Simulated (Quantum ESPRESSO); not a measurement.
## Quick settings and what they miss: Sr₂Si (P1, 6 atoms in the cell)

Self-consistent single point.

```yaml
crystal:
  lattice:
    - [5.41391, 0.00000, 0.00000]
    - [-2.70695, 4.68858, 0.00000]
    - [0.00000, 0.00000, 7.55065]
  atoms:
    - { symbol: Sr, position: [0.65852, 0.33898, 0.25908] }
    - { symbol: Sr, position: [0.33104, 0.67668, 0.74817] }
    - { symbol: Sr, position: [0.00105, 0.97751, 0.99824] }
    - { symbol: Sr, position: [0.98615, 0.99353, 0.50787] }
    - { symbol: Si, position: [0.35164, 0.67207, 0.23986] }
    - { symbol: Si, position: [0.67160, 0.34124, 0.74679] }
```

Level of theory: LDA (PZ), GBRV 1.5 ultrasoft (LDA) pseudopotentials (plane waves; Quantum ESPRESSO).

Base settings: ecutwfc = 40 Ry; ecutrho = 200 Ry; occupations = smearing; smearing = mp; degauss = 0.019992 Ry; potentials = {Sr: sr_lda_v1.uspp.F.UPF, Si: si_lda_v1.uspp.F.UPF}; K_POINTS = automatic 5 5 3 0 0 0; conv_thr = 1e-10 Ry.

Tight run (finer mesh or higher cutoff; not a proven limit): ecutwfc: 40 Ry → 56 Ry; ecutrho: 200 Ry → 280 Ry; conv_thr: 1e-10 Ry → 7.3e-11 Ry; K_POINTS: automatic 5 5 3 0 0 0 → automatic 7 7 5 0 0 0. It gave Fermi level (on the code's own zero) 7.14 eV; pressure -2.60 GPa; largest force (vector length) 0.541 eV/Å.

Quick runs, as changes from the base:
- A: the base itself
- B: ecutwfc: 40 Ry → 24 Ry; ecutrho: 200 Ry → 120 Ry; K_POINTS: automatic 5 5 3 0 0 0 → automatic 1 1 1 0 0 0
- C: ecutwfc: 40 Ry → 20 Ry; ecutrho: 200 Ry → 100 Ry; K_POINTS: automatic 5 5 3 0 0 0 → automatic 4 4 4 0 0 0
- D: ecutwfc: 40 Ry → 24 Ry; ecutrho: 200 Ry → 120 Ry; smearing: mp → cold; degauss: 0.019992 Ry → 0.0099958 Ry; K_POINTS: automatic 5 5 3 0 0 0 → automatic 3 3 3 1 1 1
- E: ecutwfc: 40 Ry → 32 Ry; ecutrho: 200 Ry → 160 Ry; smearing: mp → gauss; degauss: 0.019992 Ry → 0.036749 Ry; conv_thr: 1e-10 Ry → 7.3e-05 Ry; pseudopotentials: {Sr: sr_lda_v1.uspp.F.UPF, Si: si_lda_v1.uspp.F.UPF} → {Sr: sr_pbesol_v1.uspp.F.UPF, Si: si_pbesol_v1.uspp.F.UPF}; K_POINTS: automatic 5 5 3 0 0 0 → automatic 6 6 6 0 0 0 [PBEsol]
- F: smearing: mp → gauss; degauss: 0.019992 Ry → 0.0099958 Ry; conv_thr: 1e-10 Ry → 7.3e-05 Ry; K_POINTS: automatic 5 5 3 0 0 0 → automatic 4 4 4 0 0 0

Energies are extrapolated to zero smearing width, which holds to low order in the width alone (under cold and Methfessel-Paxton smearing the free energy itself is taken).

Dashes: time of B, under 30 s; energy of E, another energy zero.

† marks runs with another functional, U, potentials or spin treatment: their distance from the tight run is not a convergence error alone.

The count of work is k-points × plane waves × bands × iterations; it is no time. Core times come from one kind of shared machine and are given to one figure; runs under 30 s give none.

The starting cell comes from a database of computed structures (which also holds hypothetical and non-ambient phases and stackings), without a prior relaxation at this level. Its atoms were displaced at random from the sites of space group no. 194.

| run | energy less tight (meV/atom) | pressure less tight (GPa) | largest miss in a force vector (eV/Å) | count of work / tight | core time / tight (rough) |
|---|---|---|---|---|---|
| A | 3.0 | -0.01 | 0.008 | 0.19 | 0.2 |
| B | 360.2 | -5.51 | 1.176 | 0.0028 | – |
| C | 40.3 | -1.29 | 0.014 | 0.054 | 0.06 |
| D | 3.3 | -0.05 | 0.014 | 0.082 | 0.10 |
| E† | – | 1.30 | 0.068 | 0.20 | 0.1 |
| F | 4.1 | -0.01 | 0.059 | 0.089 | 0.10 |

Among the runs at the tight run's level, the energy misses run from 3.0 to 360.2 meV/atom.
